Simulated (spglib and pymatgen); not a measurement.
Simulated powder pattern, Cu Kα1, λ = 1.54056 Å (kinematic, ideal powder, no thermal factors, no anomalous dispersion; the 14 strongest lines at most, above 1 %, up to 2θ = 90°):

| 2θ (°) | I/Imax (%) |
|---|---|
| 12.03 | 49 |
| 20.26 | 31 |
| 21.33 | 93 |
| 24.56 | 100 |
| 29.58 | 24 |
| 32.47 | 90 |
| 37.39 | 34 |
| 39.41 | 16 |
| 45.03 | 15 |
| 45.24 | 12 |
| 46.84 | 18 |
| 50.34 | 27 |
| 58.63 | 21 |
| 64.36 | 20 |

Pick the candidate that matches the pattern.
A) CdFe2Sb2(PO4)6, R-3, hexagonal axes (No. 148), a = b = 8.3251 Å, c = 22.0561 Å, α = β = 90.00°, γ = 120.00°
B) MnFe2Sb2(PO4)6, R-3, hexagonal axes (No. 148), a = b = 8.5517 Å, c = 21.9269 Å, α = β = 90.00°, γ = 120.00°
C) TiCdFe(PO4)3, R3c, hexagonal axes (No. 161), a = b = 8.6535 Å, c = 21.7402 Å, α = β = 90.00°, γ = 120.00°
D) CaFe2Sb2(PO4)6, R-3, hexagonal axes (No. 148), a = b = 8.4436 Å, c = 22.4779 Å, α = β = 90.00°, γ = 120.00°

A, CdFe2Sb2(PO4)6, R-3, hexagonal axes (No. 148), a = b = 8.3251 Å, c = 22.0561 Å, α = β = 90.00°, γ = 120.00°

Other candidates: MnFe2Sb2(PO4)6, DFT-relaxed, Materials Project mp-725423; CaFe2Sb2(PO4)6, DFT-relaxed, Materials Project mp-698695; TiCdFe(PO4)3, DFT-relaxed, Materials Project mp-695054.

Structure: Materials Project mp-703231, relaxed with DFT. By spglib and pymatgen, symprec 0.01 Å.
